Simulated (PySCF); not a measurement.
Gas-phase reaction: 2 TiCl₄ + N₂H₂ + 2 H ⇌ 2 TiCl₃NH₂ + Cl₂

Energies from PySCF, thermal terms from the rigid-rotor harmonic-oscillator model, ideal gas at 1 bar. † marks an energy on the PBE0/def2-TZVP geometry and frequencies; other levels use their own. CCSD(T) freezes the core. Open shells (unrestricted): H (multiplicity 2); the rest are closed-shell singlets. TiCl₃NH₂: computed as isolated molecules; such fragments, hydroxides, amides, oligomers or adducts are transient or little studied in the gas. CCSD(T) isn't extrapolated to the basis-set limit. The harmonic model lacks anharmonicity and excited electronic states, which grow with temperature; levels with a mode under 35 cm⁻¹ are left out. Soft modes under 120 cm⁻¹ make the harmonic entropy rough for TiCl₄, TiCl₃NH₂. Warning, large T1 diagnostic: TiCl₄, TiCl₃NH₂ (CCSD(T)/def2-SVP†).

| level | ΔE electronic, kJ | ΔH°(298 K), kJ | ΔS°(298 K), J/K | ΔG°(1400 K), kJ |
|---|---|---|---|---|
| BLYP/def2-TZVP† | -438 | -398 | -149 | -186 |
| CCSD(T)/def2-SVP† | -394 | -354 | -149 | -142 |
| PBE/def2-SVP | -413 | -373 | -149 | -163 |
| PBE0/def2-QZVP† | -458 | -418 | -149 | -206 |
| LDA/def2-TZVP† | -518 | -477 | -149 | -266 |
ΔH° is lowest at LDA/def2-TZVP† and highest at CCSD(T)/def2-SVP†. No reference value is set beside these.
